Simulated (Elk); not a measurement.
Elk run on AlN (F-43m, 2 atoms in the cell): self-consistent single point.

Computed with Elk 10.2.4 with PBEsol, all-electron FP-LAPW, Elk's shipped species files, APW+lo basis with extra local orbitals.

```
CELL_PARAMETERS angstrom
      0.00000     2.19000     2.19000
      2.19000     0.00000     2.19000
      2.19000     2.19000     0.00000
ATOMIC_POSITIONS crystal
  Al 0.00000 0.00000 0.00000
  N  0.25000 0.25000 0.25000
```

Reference input (self-consistent single point, DFT, PBE, all-electron FP-LAPW, Elk's shipped species files, APW+lo basis with extra local orbitals): xctype = 20; rgkmax = 8; stype = 3; swidth = 0.000367493 Ha; ngridk = 10 10 10; tforce = true; gmaxvr = 18 1/bohr; lmaxapw = 10; lmaxo = 8; nxlo = 2; lorbcnd = true; lradstp = 2. This run's input differs from it in these lines:

```diff
@@ -4,3 +4,3 @@
 xctype
-  20
+  22
```

The program printed (abridged):

```
│ Self-consistent loop started │
│ Loop number : 1 │
 total energy                :     -300.235123302
│ Loop number : 2 │
 total energy                :     -300.175072957
RMS change in Kohn-Sham potential (target) :    1.488621085     (  0.1000000000E-05)
Absolute change in total energy (target)   :   0.6005034456E-01 (  0.1000000000E-03)
│ Loop number : 3 │
 total energy                :     -300.144024647
RMS change in Kohn-Sham potential (target) :    1.457367283     (  0.1000000000E-05)
Absolute change in total energy (target)   :   0.4606089596E-01 (  0.1000000000E-03)
│ Loop number : 4 │
   [... lines left out ...]
Absolute change in total energy (target)   :   0.2571428604E-03 (  0.1000000000E-03)
│ Loop number : 14 │
 total energy                :     -297.020384890
RMS change in Kohn-Sham potential (target) :   0.1187770141E-05 (  0.1000000000E-05)
Absolute change in total energy (target)   :   0.7627293184E-04 (  0.1000000000E-03)
│ Loop number : 15 │
 total energy                :     -297.020375001
RMS change in Kohn-Sham potential (target) :   0.3492459117E-06 (  0.1000000000E-05)
Absolute change in total energy (target)   :   0.2895651915E-04 (  0.1000000000E-03)
Convergence targets achieved

│ Loop number : 16 │

Energies :
 Fermi                       :     0.233006884210
 total energy                :     -297.020372506

Density of states at Fermi energy :   0.2721096277E-06
 (states/Hartree/unit cell)

Estimated indirect band gap :   0.1172031816
 from k-point      1 to k-point     41
Estimated direct band gap   :   0.1491301599
 at k-point      1

Charges :
 core                        :    6.000000000
 valence                     :    14.00000000
 interstitial                :    3.448147785
 muffin-tins (core leakage)
  species :    1 (Al)
   atom    1                 :    10.77581146     (  0.3052301053E-02)
  species :    2 (N)
   atom    1                 :    5.776040755     (  0.4085936936E-05)
 total in muffin-tins        :    16.55185221
   [... lines left out ...]
   total force               :     0.00000000   -0.00000000   -0.00000000
   total magnitude           :     0.00000000
 species :    2 (N)
  atom :    1
   Hellmann-Feynman          :     0.00000000    0.00000000   -0.00000000
   IBS                       :    -0.00000000   -0.00000000    0.00000000
   total force               :    -0.00000000    0.00000000    0.00000000
   total magnitude           :     0.00000000
```

The run converged in 16 iterations. The count includes the last loop, which Elk runs after its targets are met. Against the reference run the gap on the mesh goes from 3.318 to 3.189 eV.

The starting cell has typed, rounded lattice constants, without a prior relaxation at this level. Values depend on the basis (sphere radii, cutoffs, local orbitals), which need not be converged.

Cost on one core of a shared machine: roughly 2 min.
